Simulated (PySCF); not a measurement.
Gas-phase reaction: 2 KOH + 2 Cl = 2 KCl + H₂O + O

Method: PySCF energies plus ideal-gas RRHO corrections (1 bar). The comparison is the NASA 1993 polynomial table, which mixes measured and estimated data. After a fit of one offset per element over all species, the range-separated, M06-2X, PBE0/def2-QZVP and CCSD(T)/def2-TZVPP enthalpies, where run, lie to one side of the table for KOH (+19 kJ/mol): a fault of the table's entry, another state or a shared error of the levels is possible; this was not checked at source. † marks an energy on the PBE0/def2-TZVP geometry and frequencies. MP2 and CCSD(T) freeze the core. Open shells (unrestricted): Cl (multiplicity 2), O (multiplicity 3); the rest are closed-shell singlets. Spin-orbit splitting is ignored; it lowers the true energy and changes the entropy of Cl, O. B3LYP is the form with VWN-RPA correlation. For K the outer core is correlated in a valence basis, which is rough. For this reaction the table lies outside the span of B3LYP, CCSD(T), M06-2X, MP2, PBE0, r2SCAN, ωB97M-V, ωB97X-V in their largest bases here; which side is off was not settled. MP2 isn't extrapolated to the basis-set limit. CCSD(T) isn't extrapolated to the basis-set limit. The table's entry may be an old estimate for KOH (not checked at source).

```
level                ΔH°(298 K), kJ
-------------------  --------------
table                        -199.4
B3LYP/def2-TZVP†             -218.8
CCSD(T)/def2-TZVPP†               …
MP2/def2-SVP†                     …
PBE0/def2-SVP†               -260.3
LDA/def2-TZVP†                    …
```

Q: Some entries are withheld; supply them.

A: 
- CCSD(T)/def2-TZVPP†, ΔH°(298 K), kJ: -238.6
- MP2/def2-SVP†, ΔH°(298 K), kJ: -222.8
- LDA/def2-TZVP†, ΔH°(298 K), kJ: -178.6
